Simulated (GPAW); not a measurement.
GPAW 25.7.0, DFT, PBE, plane waves, PAW datasets of gpaw-data 1.0.1: ScAlCO, atoms displaced (from the phase in space group 186, mp-1080747) (C2O2Al2Sc2), 8 atoms. Basis and mesh were picked for this test and aren't claimed converged.

| Item | Result |
|---|---|
| cell | 3.24, 3.24, 10.17 Å; 90, 90, 120° |
| distance to the nearest atom | 1.79 to 2.16 Å |
| task | scf |
| mode.name | pw |
| mode.ecut | 500 eV |
| xc | PBE |
| k mesh | 6×6×2 |
| kpts.gamma | true |
| occupations.name | fermi-dirac |
| occupations.width | 0.02 eV |
| convergence.density (electrons an electron) | 1e-05 |
| maxiter | 150 |
| parallel.kpt | 2 |
| parallel.band | 1 |
| parallel.domain | 1 |
| parallel.sl_auto | false |
| parallel.augment_grids | true |
| eigensolver.name | dav (default) |
| eigensolver.niter | 2 (default) |
| mixer.method | separate (default) |
| convergence.eigenstates (eV² an electron) | 4e-08 (default) |
| convergence.energy (eV an electron) | 0.0005 (default) |
| k-points after symmetry | 40 |
| bands | 33 |
| electrons | 48 |
| plane waves | 2372 |
| coarse grid | 18*18*54 |
| symmetry operations | 1 |

Settings of this run: mixer.beta = 0.1, mixer.nmaxold = 1, mixer.weight = 50, mixer.backend = pulay; 2 ranks.

| iteration | energy (eV) | log10 change of eigenstates | log10 change of density |
|---|---|---|---|
| 2 | -61.753445 | -0.14 | -0.79 |
| 3 | -59.667924 | -0.30 | -0.89 |
| 4 | -58.774448 | -0.48 | -1.00 |
| 5 | -58.428327 | -0.70 | -1.11 |
| 6 | -58.298239 | -0.90 | -1.20 |
| 7 | -58.256625 | -1.11 | -1.28 |
| 8 | -58.247018 | -1.37 | -1.34 |
| 9 | -58.247807 | -1.67 | -1.40 |
| 10 | -58.251732 | -1.96 | -1.45 |
| 11 | -58.256176 | -2.27 | -1.50 |
| 12 | -58.260422 | -2.59 | -1.54 |
| 13 | -58.264362 | -2.88 | -1.59 |
| 14 | -58.267958 | -3.12 | -1.64 |
| 15 | -58.271177 | -3.33 | -1.68 |
| … | … | … | … |
| 46 | -58.289932 | -6.39 | -3.08 |
| 47 | -58.289943 | -6.49 | -3.12 |
| 48 | -58.289952 | -6.58 | -3.17 |
| 49 | -58.289960 | -6.67 | -3.21 |
| 50 | -58.289966 | -6.76 | -3.26 |
| 51 | -58.289971 | -6.84 | -3.30 |
| 52 | -58.289976 | -6.93 | -3.35 |
| 53 | -58.289979 | -7.01 | -3.39 |
| … | … | … | … |
| 83 | -58.289996 | -9.47 | -4.71 |
| 84 | -58.289996 | -9.55 | -4.75 |
| 85 | -58.289996 | -9.63 | -4.79 |
| 86 | -58.289996 | -9.71 | -4.84 |
| 87 | -58.289996 | -9.80 | -4.88 |
| 88 | -58.289996 | -9.88 | -4.92 |
| 89 | -58.289996 | -9.97 | -4.97 |
| 90 | -58.289996 | -10.05 | -5.01 |

It converged after 90 SCF iterations.

Task: The cycle is slow. Which setting should be changed?

Result: Several could match; the one computed here: mixer.nmaxold = 5 (27 SCF iterations), all else kept. With more settings changed, the fewest of all runs of this system: mixer.beta = 0.3, mixer.nmaxold = 3, mixer.weight = 1 (20). The first change moves the result by: energy under 0.001 meV/atom, forces (largest component) 0.28 meV/Å. Counts are of single runs.
